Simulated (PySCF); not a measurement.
SMILES CC(C)(C)[Se]O[SiH3] (C₄H₁₂OSeSi), GFN2-xTB optimised geometry.

```
19

Se    -0.96    -0.77     0.00
C     -1.18     1.23     0.00
C     -2.68     1.47     0.04
C     -0.49     1.78     1.24
C     -0.56     1.78    -1.27
H     -2.88     2.54     0.06
H     -3.12     1.02     0.93
H     -3.17     1.05    -0.84
H     -0.96     1.40     2.14
H      0.56     1.48     1.25
H     -0.54     2.87     1.25
H      0.50     1.53    -1.31
H     -1.05     1.37    -2.15
H     -0.65     2.87    -1.29
O      0.87    -0.77     0.00
Si     1.99    -1.41    -1.00
H      1.99    -2.87    -0.91
H      3.17    -0.77    -0.41
H      1.76    -1.00    -2.39
```

Density from CAM-B3LYP/def2-SVP in PySCF 2.14.0 at that geometry.

Minimum of the electron density along straight lines between bonded atoms, close to the bond critical point (lines longer than 1.1 times the sum of covalent radii, or with two minima, are not listed):

| bond | length / Å | ρ at the minimum / e bohr⁻³ | ∇²ρ there / e bohr⁻⁵ | position (fraction from the first atom) |
|---|---|---|---|---|
| Se1–C2 | 2.016 | 0.138 | -0.16 | 0.53 |
| C2–C3 | 1.523 | 0.248 | -0.58 | 0.51 |
| C2–C4 | 1.519 | 0.251 | -0.59 | 0.51 |
| C2–C5 | 1.519 | 0.251 | -0.59 | 0.51 |
| C3–H6 | 1.089 | 0.275 | -1.02 | 0.63 |
| C3–H7 | 1.090 | 0.276 | -1.02 | 0.63 |
| C3–H8 | 1.090 | 0.276 | -1.02 | 0.63 |
| C4–H9 | 1.088 | 0.277 | -1.03 | 0.63 |
| C4–H10 | 1.088 | 0.279 | -1.05 | 0.64 |
| C4–H11 | 1.089 | 0.275 | -1.01 | 0.63 |
| C5–H12 | 1.088 | 0.278 | -1.04 | 0.63 |
| C5–H13 | 1.089 | 0.277 | -1.03 | 0.63 |
| C5–H14 | 1.090 | 0.275 | -1.01 | 0.63 |
| Se1–O15 | 1.830 | 0.138 | 0.27 | 0.47 |
| O15–Si16 | 1.628 | 0.126 | 1.06 | 0.59 |
| Si16–H17 | 1.462 | 0.119 | 0.33 | 0.49 |
| Si16–H18 | 1.459 | 0.120 | 0.34 | 0.49 |
| Si16–H19 | 1.466 | 0.118 | 0.32 | 0.49 |
